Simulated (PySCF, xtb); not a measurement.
CH₆SiSn, SMILES [CH3][Sn][SiH3] (connectivity only; charge and spin as stated), neutral, multiplicity 1.

Harmonic wavenumbers (cm⁻¹) from GFN2-xTB in xtb at its own minimum, in rising order: 20, 94, 123, 277, 311, 380, 464, 572, 684, 787, 839, 847, 1279, 1470, 1476, 2123, 2130, 2149, 2972, 2973, 2981.

What does B3LYP-D3(BJ)/def2-SVP (PySCF) give at its own minimum? (Estimate from the structure and the level; the computed values follow.)

23, 80, 119, 263, 327, 437, 459, 567, 715, 854, 937, 949, 1177, 1420, 1428, 2156, 2167, 2188, 3017, 3107, 3139. Paired by order, the mean absolute difference is 51 cm⁻¹ and the zero-point energies are 35.7 and 36.5 kcal/mol.
